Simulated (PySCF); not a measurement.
Gas-phase reaction: c-Si3H6 + 3 OH ⇌ 3 H2SiO + 3 H

Computed with PySCF and rigid-rotor harmonic-oscillator thermochemistry at 1 bar. † marks an energy on the PBE0/def2-TZVP geometry and frequencies; other levels use their own. MP2 and CCSD(T) freeze the core. 6-31G* has spherical d functions here. Open shells (unrestricted): OH (multiplicity 2, electronic degeneracy 4), H (multiplicity 2); the rest are closed-shell singlets. Spin-orbit splitting is ignored; it lowers the true energy and changes the entropy of OH. B3LYP is the form with VWN-RPA correlation. c-Si3H6, H2SiO: computed as isolated molecules; such fragments, hydroxides, amides, oligomers or adducts are transient or little studied in the gas. MP2 isn't extrapolated to the basis-set limit; its ΔH°(298 K) is -79.2 kJ in def2-SVP and -141.1 kJ in def2-TZVPP. CCSD(T) isn't extrapolated to the basis-set limit; its ΔH°(298 K) is 50.5 kJ in def2-SVP and 3.8 kJ in def2-TZVPP. The harmonic model lacks anharmonicity and excited electronic states, which grow with temperature; levels with a mode under 35 cm⁻¹ are left out. Warning, large T1 diagnostic: H2SiO (CCSD(T)/def2-SVP†).

| level | ΔE electronic, kJ | ΔH°(298 K), kJ | ΔS°(298 K), J/K | ΔG°(1200 K), kJ |
|---|---|---|---|---|
| B3LYP/6-31G* | 52 | 9 | 192 | -222 |
| CCSD(T)/def2-SVP† | 96 | 51 | 190 | -177 |
| M06-2X/def2-TZVP† | 27 | -19 | 190 | -246 |
| MP2/def2-TZVPP† | -95 | -141 | 190 | -369 |
| PBE0/def2-TZVP | 94 | 48 | 190 | -180 |
ΔH° is lowest at MP2/def2-TZVPP† and highest at CCSD(T)/def2-SVP†. No reference value is set beside these.
